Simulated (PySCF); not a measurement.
(2R)-2-fluorobutan-1-ol (C₄H₉FO), SMILES CC[C@@H](F)CO. Atoms are numbered in the order given.

```xyz
15

C     -2.3482     0.2146     0.2959
C     -0.9872     0.4943    -0.3356
C      0.1298    -0.3341     0.2700
F     -0.1182    -1.6849     0.0504
C      1.5058    -0.0225    -0.3139
O      1.8919     1.3109    -0.0749
H     -2.6050    -0.8515     0.2008
H     -3.1422     0.8033    -0.1884
H     -2.3490     0.4668     1.3694
H     -1.0152     0.2832    -1.4188
H     -0.7030     1.5534    -0.2276
H      0.1560    -0.1851     1.3684
H      2.2340    -0.7539     0.0853
H      1.4677    -0.1594    -1.4064
H      2.0846     1.4063     0.8647
```
Charge 0, spin multiplicity 1.

Geometry optimised at ωB97X-D3(BJ)/def2-SVP. The values are those of a single conformer.

Method: ωB97X-D3(BJ)/def2-SVP run with PySCF.

Harmonic, unscaled wavenumbers; measured fundamentals usually lie a few per cent lower.

Computed normal modes with their intensities:
```json
[
 {"mode": "1", "ν (cm⁻¹)": "96", "IR (km/mol)": "0.9", "moving atoms (share of kinetic energy)": "H 44 %, C 39 %, O 11 %"},
 {"mode": "2", "ν (cm⁻¹)": "128", "IR (km/mol)": "5.0", "moving atoms (share of kinetic energy)": "C 31 %, H 30 %, O 27 %, F 12 %"},
 {"mode": "3", "ν (cm⁻¹)": "208", "IR (km/mol)": "2.6", "moving atoms (share of kinetic energy)": "H 60 %, C 18 %, F 14 %, O 8 %"},
 {"mode": "4", "ν (cm⁻¹)": "243", "IR (km/mol)": "9.9", "moving atoms (share of kinetic energy)": "H 64 %, C 30 %"},
 {"mode": "5", "ν (cm⁻¹)": "259", "IR (km/mol)": "2.4", "moving atoms (share of kinetic energy)": "C 35 %, H 24 %, F 24 %, O 17 %"},
 {"mode": "6", "ν (cm⁻¹)": "313", "IR (km/mol)": "134.4", "moving atoms (share of kinetic energy)": "H 81 %"},
 {"mode": "7", "ν (cm⁻¹)": "430", "IR (km/mol)": "0.7", "moving atoms (share of kinetic energy)": "C 31 %, F 26 %, H 25 %, O 18 %"},
 {"mode": "8", "ν (cm⁻¹)": "478", "IR (km/mol)": "9.2", "moving atoms (share of kinetic energy)": "C 48 %, H 33 %, F 14 %"},
 {"mode": "9", "ν (cm⁻¹)": "533", "IR (km/mol)": "11.2", "moving atoms (share of kinetic energy)": "C 36 %, F 23 %, H 23 %, O 17 %"},
 {"mode": "10", "ν (cm⁻¹)": "782", "IR (km/mol)": "1.0", "moving atoms (share of kinetic energy)": "H 72 %, C 21 %"},
 {"mode": "11", "ν (cm⁻¹)": "852", "IR (km/mol)": "4.3", "moving atoms (share of kinetic energy)": "H 54 %, C 45 %"},
 {"mode": "12", "ν (cm⁻¹)": "974", "IR (km/mol)": "2.7", "moving atoms (share of kinetic energy)": "H 79 %, C 19 %"},
 {"mode": "13", "ν (cm⁻¹)": "1004", "IR (km/mol)": "29.6", "moving atoms (share of kinetic energy)": "H 56 %, C 31 %, F 13 %"},
 {"mode": "14", "ν (cm⁻¹)": "1073", "IR (km/mol)": "52.4", "moving atoms (share of kinetic energy)": "C 56 %, H 38 %"},
 {"mode": "15", "ν (cm⁻¹)": "1098", "IR (km/mol)": "21.1", "moving atoms (share of kinetic energy)": "H 55 %, C 38 %"},
 {"mode": "16", "ν (cm⁻¹)": "1149", "IR (km/mol)": "55.3", "moving atoms (share of kinetic energy)": "C 45 %, O 29 %, H 24 %"},
 {"mode": "17", "ν (cm⁻¹)": "1155", "IR (km/mol)": "44.1", "moving atoms (share of kinetic energy)": "C 51 %, H 35 %, F 13 %"},
 {"mode": "18", "ν (cm⁻¹)": "1170", "IR (km/mol)": "14.5", "moving atoms (share of kinetic energy)": "H 50 %, C 45 %"},
 {"mode": "19", "ν (cm⁻¹)": "1230", "IR (km/mol)": "2.1", "moving atoms (share of kinetic energy)": "H 58 %, C 41 %"},
 {"mode": "20", "ν (cm⁻¹)": "1293", "IR (km/mol)": "3.2", "moving atoms (share of kinetic energy)": "H 82 %, C 17 %"},
 {"mode": "21", "ν (cm⁻¹)": "1333", "IR (km/mol)": "4.1", "moving atoms (share of kinetic energy)": "H 78 %, C 22 %"},
 {"mode": "22", "ν (cm⁻¹)": "1353", "IR (km/mol)": "7.1", "moving atoms (share of kinetic energy)": "H 80 %, C 18 %"},
 {"mode": "23", "ν (cm⁻¹)": "1390", "IR (km/mol)": "44.6", "moving atoms (share of kinetic energy)": "H 80 %, C 13 %"},
 {"mode": "24", "ν (cm⁻¹)": "1409", "IR (km/mol)": "4.0", "moving atoms (share of kinetic energy)": "H 76 %, C 24 %"},
 {"mode": "25", "ν (cm⁻¹)": "1436", "IR (km/mol)": "4.1", "moving atoms (share of kinetic energy)": "H 64 %, C 35 %"},
 {"mode": "26", "ν (cm⁻¹)": "1452", "IR (km/mol)": "2.2", "moving atoms (share of kinetic energy)": "H 52 %, C 48 %"},
 {"mode": "27", "ν (cm⁻¹)": "1468", "IR (km/mol)": "1.6", "moving atoms (share of kinetic energy)": "H 91 %, C 9 %"},
 {"mode": "28", "ν (cm⁻¹)": "1480", "IR (km/mol)": "8.0", "moving atoms (share of kinetic energy)": "H 95 %"},
 {"mode": "29", "ν (cm⁻¹)": "1493", "IR (km/mol)": "10.3", "moving atoms (share of kinetic energy)": "H 91 %, C 9 %"},
 {"mode": "30", "ν (cm⁻¹)": "1501", "IR (km/mol)": "3.0", "moving atoms (share of kinetic energy)": "H 91 %, C 9 %"},
 {"mode": "31", "ν (cm⁻¹)": "3039", "IR (km/mol)": "41.8", "moving atoms (share of kinetic energy)": "H 92 %"},
 {"mode": "32", "ν (cm⁻¹)": "3052", "IR (km/mol)": "45.4", "moving atoms (share of kinetic energy)": "H 94 %"},
 {"mode": "33", "ν (cm⁻¹)": "3066", "IR (km/mol)": "24.8", "moving atoms (share of kinetic energy)": "H 97 %"},
 {"mode": "34", "ν (cm⁻¹)": "3079", "IR (km/mol)": "14.1", "moving atoms (share of kinetic energy)": "H 94 %"},
 {"mode": "35", "ν (cm⁻¹)": "3138", "IR (km/mol)": "11.1", "moving atoms (share of kinetic energy)": "H 91 %, C 9 %"},
 {"mode": "36", "ν (cm⁻¹)": "3141", "IR (km/mol)": "17.4", "moving atoms (share of kinetic energy)": "H 91 %, C 9 %"},
 {"mode": "37", "ν (cm⁻¹)": "3157", "IR (km/mol)": "33.2", "moving atoms (share of kinetic energy)": "H 91 %, C 9 %"},
 {"mode": "38", "ν (cm⁻¹)": "3172", "IR (km/mol)": "16.1", "moving atoms (share of kinetic energy)": "H 90 %, C 10 %"},
 {"mode": "39", "ν (cm⁻¹)": "3884", "IR (km/mol)": "37.4", "moving atoms (share of kinetic energy)": "H 94 %"}
]
```
